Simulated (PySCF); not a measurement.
F3H5Si3. Atoms are numbered in the order given.

```xyz
11

Si    -2.6363     0.2092     0.3533
Si    -0.7792    -1.1841     0.0188
Si     1.1096     0.1532    -0.1321
F      0.9803     1.1946    -1.3514
F      2.4774    -0.6603    -0.3569
F      1.3014     1.0285     1.2039
H     -2.4384     0.9834     1.6145
H     -2.7479     1.1507    -0.8000
H     -3.8775    -0.6147     0.4553
H     -0.5870    -2.1240     1.1642
H     -0.8978    -1.9580    -1.2538
```
Charge 0, spin multiplicity 1.

Geometry optimised at PBE0-D3(BJ)/def2-SVP. One conformer was computed; it need not be the lowest.

The numbers are results of PySCF 2.14.0 with PBE0-D3(BJ)/def2-SVP, not measurements.

Frequencies are harmonic and unscaled.

A small imaginary wavenumber (i) marks a very flat motion, where grid noise or a shallow saddle decides the sign.

Computed harmonic wavenumbers and intensities:
| mode | ν (cm⁻¹) | IR (km/mol) | moving atoms (share of kinetic energy) |
|---|---|---|---|
| 1 | 9i | 0.0 | F 46 %, Si 36 %, H 18 % |
| 2 | 60 | 1.4 | Si 50 %, F 39 %, H 11 % |
| 3 | 78 | 0.3 | H 88 %, F 9 % |
| 4 | 139 | 1.0 | F 59 %, Si 22 %, H 18 % |
| 5 | 163 | 0.1 | F 63 %, Si 31 % |
| 6 | 290 | 42.1 | F 50 %, Si 45 % |
| 7 | 294 | 19.0 | F 79 %, Si 13 %, H 8 % |
| 8 | 304 | 21.2 | F 74 %, Si 23 % |
| 9 | 337 | 5.2 | H 85 %, Si 9 % |
| 10 | 429 | 8.4 | Si 74 %, H 18 %, F 9 % |
| 11 | 490 | 28.6 | Si 54 %, H 23 %, F 23 % |
| 12 | 511 | 60.1 | H 60 %, Si 29 %, F 10 % |
| 13 | 527 | 0.8 | H 79 %, Si 18 % |
| 14 | 679 | 3.5 | H 94 % |
| 15 | 697 | 159.2 | H 79 %, Si 14 % |
| 16 | 850 | 231.0 | H 45 %, F 31 %, Si 23 % |
| 17 | 860 | 168.8 | H 59 %, F 24 %, Si 17 % |
| 18 | 902 | 0.6 | H 85 %, Si 9 % |
| 19 | 927 | 27.3 | H 97 % |
| 20 | 932 | 38.1 | H 96 % |
| 21 | 971 | 138.0 | F 51 %, Si 49 % |
| 22 | 974 | 155.8 | F 50 %, Si 48 % |
| 23 | 2226 | 57.0 | H 98 % |
| 24 | 2232 | 27.0 | H 99 % |
| 25 | 2237 | 12.4 | H 96 % |
| 26 | 2246 | 76.4 | H 96 % |
| 27 | 2249 | 102.2 | H 96 % |
